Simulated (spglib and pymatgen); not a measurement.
This cell was written in a non-standard basis with a shifted origin.

```xyz
38
Lattice="4.4935 7.7829 -8.8080 -8.9870 0.0000 -8.8080 0.0000 0.0000 8.8080" Properties=species:S:1:pos:R:3 pbc="T T T"
Ce    -1.0012     0.3860     4.2074
Ce    -5.4947     2.9803    -9.0045
Ce    -1.0012     5.5747    -9.0046
Ce    -1.0012     5.5747    -4.6006
Zn    -5.4947     2.9803    -5.9159
Zn     2.1442     5.8895    -0.1965
Zn     2.1442     5.2598    -4.6005
Zn     1.1832     4.3135    -2.2039
Zn    -2.3013     2.6933    -0.1966
Zn     1.1832     4.3135     1.8108
Zn    -1.0012     0.3860    -1.5120
Zn    -5.4947     0.3140    -2.2039
Zn    -4.1946     0.6731    -4.6006
Zn    -7.7414     1.6832    -2.3986
Zn    -3.1856     4.3135    -6.9973
Zn     1.1832     6.8358    -6.6080
Zn    -4.1466     5.8895    -9.0046
Zn    -3.6494     0.3582    -0.1965
Zn     1.1832     6.8358    -2.5933
Zn    -4.1466     5.2598    -4.6005
Zn    -3.1856     6.8358    -6.6080
Zn    -5.4947     2.9803    -3.2851
Zn    -7.3401     0.3582    -0.1965
Zn    -5.4947     5.5747   -11.2066
Zn    -6.7947     0.6731    -4.6006
Zn    -3.2479     1.6832    -2.3986
Zn    -3.2479     1.6832     2.0054
Zn    -1.0012     3.0524    -2.5932
Zn    -5.4947     0.3140     1.8108
Zn    -1.0012     3.0524     2.2002
Zn    -2.8465     3.0081    -4.6005
Zn    -3.1856     6.8358   -11.4013
Zn     0.2989     2.6933    -0.1966
Zn     0.8441     3.0081     4.2074
Zn    -5.4947     5.5747    -6.8026
Zn    -3.1856     4.3135    -2.2039
Zn    -7.7414     1.6832    -6.8026
Zn    -1.0012     0.3860     1.1188
```

Problem. What is the symmetry of this crystal? Give space group, standard cell and sites.

Solution. Hexagonal, point group 6/mmm, Pearson symbol hP38; the primitive cell holds 38 atoms. Sites, in one of the equivalent choices of origin:

Space group P6₃/mmc (No. 194); a = 8.987 Å, b = 8.987 Å, c = 8.808 Å, α = 90.00°, β = 90.00°, γ = 120.00°

| atom | site | symmetry | x | y | z |
|---|---|---|---|---|---|
| Ce | 2d | -6m2 | 0.6667 | 0.3333 | 0.2500 |
| Ce | 2b | -6m2 | 0.0000 | 0.0000 | 0.2500 |
| Zn | 12j | m.. | 0.0405 | 0.3702 | 0.2500 |
| Zn | 6g | .2/m. | 0.5000 | 0.5000 | 0.5000 |
| Zn | 4f | 3m. | 0.3333 | 0.6667 | 0.1007 |
| Zn | 12k | .m. | 0.3241 | 0.1620 | 0.0221 |

Coordinates from mp-978252 of the Materials Project (computed, not measured). Worked out with spglib and pymatgen to 0.01 Å.
